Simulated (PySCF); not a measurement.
Gas-phase reaction: 2 SiH₂(NH₂)₂ + 2 SiH + 3 H₂O ⇌ 4 H₃SiNH₂ + 3 O

Computed with PySCF (xtb for GFN2) and rigid-rotor harmonic-oscillator thermochemistry at 1 bar. † marks an energy on the PBE0/def2-TZVP geometry and frequencies; other levels use their own. MP2 and CCSD(T) freeze the core. 6-31G* has spherical d functions here. Open shells (unrestricted): SiH (multiplicity 2, electronic degeneracy 4), O (multiplicity 3, electronic degeneracy 9); the rest are closed-shell singlets. GFN2 has no spin-polarisation term. Spin-orbit splitting is ignored; it lowers the true energy and changes the entropy of SiH, O. B3LYP is the form with VWN-RPA correlation. No R ln 2 is added for the mirror-image form of SiH₂(NH₂)₂. SiH₂(NH₂)₂, H₃SiNH₂: computed as isolated molecules; such fragments, hydroxides, amides, oligomers or adducts are transient or little studied in the gas. MP2 isn't extrapolated to the basis-set limit; its ΔH°(298 K) is 737.7 kJ in def2-SVP and 858.1 kJ in def2-TZVPP. CCSD(T) isn't extrapolated to the basis-set limit; its ΔH°(298 K) is 672.0 kJ in def2-SVP and 781.6 kJ in def2-TZVPP. The harmonic model lacks anharmonicity and excited electronic states, which grow with temperature; levels with a mode under 35 cm⁻¹ are left out. Internal rotation in SiH₂(NH₂)₂, H₃SiNH₂ is treated as a harmonic vibration of one conformer, which makes the entropy rough.

```
level               ΔE electronic, kJ  ΔH°(298 K), kJ  ΔS°(298 K), J/K  ΔG°(2500 K), kJ
------------------  -----------------  --------------  ---------------  ---------------
B3LYP/6-31G*                      710             677               -4              622
CCSD(T)/def2-SVP†                 709             672                0              603
GFN2-xTB                         1597            1568               -5             1501
M06-2X/def2-TZVP†                 846             809                0              740
MP2/def2-SVP†                     775             738                0              669
PBE/def2-SVP                      868             833               -6              778
PBE/def2-TZVP†                    921             883                0              815
PBE0/def2-SVP†                    775             738                0              669
r2SCAN/def2-TZVP†                 808             770                0              702
LDA/def2-TZVP†                   1121            1084                0             1015
ωB97X-V/def2-TZVP†                788             751                0              682
```
ΔH° is lowest at CCSD(T)/def2-SVP† and highest at GFN2-xTB. No reference value is set beside these.
